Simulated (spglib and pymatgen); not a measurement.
A powder of Ta3Co3C is cubic.

Simulated powder pattern, Cu Kα, λ = 1.54184 Å (kinematic, ideal powder, no thermal factors, no anomalous dispersion; the 18 strongest lines at most, above 1 %, up to 2θ = 90°):

```json
[
 {"2θ (°)": "13.56", "I/Imax (%)": "6.6"},
 {"2θ (°)": "22.24", "I/Imax (%)": "8.3"},
 {"2θ (°)": "31.65", "I/Imax (%)": "31"},
 {"2θ (°)": "34.58", "I/Imax (%)": "29"},
 {"2θ (°)": "39.02", "I/Imax (%)": "56"},
 {"2θ (°)": "41.50", "I/Imax (%)": "100"},
 {"2θ (°)": "45.37", "I/Imax (%)": "38"},
 {"2θ (°)": "48.29", "I/Imax (%)": "3.4"},
 {"2θ (°)": "53.77", "I/Imax (%)": "2.3"},
 {"2θ (°)": "58.27", "I/Imax (%)": "16"},
 {"2θ (°)": "63.16", "I/Imax (%)": "13"},
 {"2θ (°)": "67.84", "I/Imax (%)": "17"},
 {"2θ (°)": "70.69", "I/Imax (%)": "48"},
 {"2θ (°)": "72.37", "I/Imax (%)": "11"},
 {"2θ (°)": "76.79", "I/Imax (%)": "4.5"},
 {"2θ (°)": "85.43", "I/Imax (%)": "16"},
 {"2θ (°)": "88.10", "I/Imax (%)": "12"},
 {"2θ (°)": "89.69", "I/Imax (%)": "14"}
]
```

### Question
Index the lines and give the lattice centring and cell parameters.

### Answer
Centring F, a = 11.3078 Å, b = 11.3078 Å, c = 11.3078 Å, α = 90.00°, β = 90.00°, γ = 90.00°. Lines: 13.56° (111), 22.24° (220), 31.65° (400), 34.58° (331), 39.02° (422), 41.50° (511)+(333), 45.37° (440), 48.29° (442), 53.77° (622), 58.27° (551)+(711), 63.16° (731)+(553), 67.84° (733), 70.69° (822)+(660), 72.37° (555)+(751), 76.79° (753)+(911), 85.43° (933)+(771), 88.10° (862)+(10 2 0), 89.69° (773)+(951). The structure behind the pattern has space group Fd-3m, origin choice 1 (No. 227); the lines alone need not fix it.

Coordinates from mp-17158 of the Materials Project (computed, not measured). (spglib and pymatgen; tolerance 0.01 Å.)
